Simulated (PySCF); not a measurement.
Gas-phase reaction: 3 Si₂H₆ → 2 c-Si₃H₆ + 6 H

Energies from PySCF, thermal terms from the rigid-rotor harmonic-oscillator model, ideal gas at 1 bar. † marks an energy on the PBE0/def2-TZVP geometry and frequencies; other levels use their own. MP2 freezes the core. Open shells (unrestricted): H (multiplicity 2); the rest are closed-shell singlets. B3LYP is the form with VWN-RPA correlation. c-Si₃H₆: computed as isolated molecules; such fragments, hydroxides, amides, oligomers or adducts are transient or little studied in the gas. MP2 isn't extrapolated to the basis-set limit.

| level | ΔH°(298 K), kJ |
|---|---|
| B3LYP/def2-TZVP† | [?] |
| MP2/def2-TZVPP† | [?] |
| PBE/def2-SVP | [?] |
| PBE0/def2-QZVP† | 1531 |
| r2SCAN/def2-TZVP† | 1556 |
| LDA/def2-TZVP† | 1626 |
| ωB97M-V/def2-TZVP† | 1606 |

Q: Fill in the missing entries.

A: 
- B3LYP/def2-TZVP†, ΔH°(298 K), kJ: 1635
- MP2/def2-TZVPP†, ΔH°(298 K), kJ: 1536
- PBE/def2-SVP, ΔH°(298 K), kJ: 1502
